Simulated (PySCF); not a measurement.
Gas-phase reaction: GeH₂ + O = GeO + H₂

Energies from PySCF, thermal terms from the rigid-rotor harmonic-oscillator model, ideal gas at 1 bar. † marks an energy on the PBE0/def2-TZVP geometry and frequencies; other levels use their own. MP2 and CCSD(T) freeze the core. 6-31G* has spherical d functions here. Open shells (unrestricted): O (multiplicity 3, electronic degeneracy 9); the rest are closed-shell singlets. Spin-orbit splitting is ignored; it lowers the true energy and changes the entropy of O. B3LYP is the form with VWN-RPA correlation. Ge: all electrons, no relativistic terms. GeH₂: computed as isolated molecules; such fragments, hydroxides, amides, oligomers or adducts are transient or little studied in the gas. MP2 isn't extrapolated to the basis-set limit; its ΔH°(298 K) is -538.0 kJ in def2-SVP and -575.2 kJ in def2-TZVPP. CCSD(T) isn't extrapolated to the basis-set limit; its ΔH°(298 K) is -478.1 kJ in def2-SVP and -507.4 kJ in def2-TZVPP. The harmonic model lacks anharmonicity and excited electronic states, which grow with temperature; levels with a mode under 35 cm⁻¹ are left out. Warning, large T1 diagnostic: GeO (CCSD(T)/def2-TZVPP†).

ΔH° and ΔS° at 298 K: B3LYP/6-31G* -501 kJ, -28 J/K; BLYP/def2-TZVP† -557 kJ, -28 J/K; CCSD(T)/def2-TZVPP† -507 kJ, -28 J/K; HF/def2-TZVP† -239 kJ, -28 J/K; MP2/def2-SVP† -538 kJ, -28 J/K.

Question: With the heat capacities included, give log10 K (1 bar) at 500, 600, 800, 1000, 1600 K from B3LYP/6-31G*, BLYP/def2-TZVP†, CCSD(T)/def2-TZVPP†, HF/def2-TZVP†, MP2/def2-SVP†.

Answer: 
```
T (K)  B3LYP/6-31G*  BLYP/def2-TZVP†  CCSD(T)/def2-TZVPP†  HF/def2-TZVP†  MP2/def2-SVP†
-----  ------------  ---------------  -------------------  -------------  -------------
500            50.9             56.7                 51.6           23.6           54.8
600            42.2             47.1                 42.7           19.4           45.4
800            31.3             34.9                 31.7           14.2           33.7
1000           24.7             27.7                 25.1           11.1           26.7
1600           14.9             16.7                 15.1            6.4           16.1
```
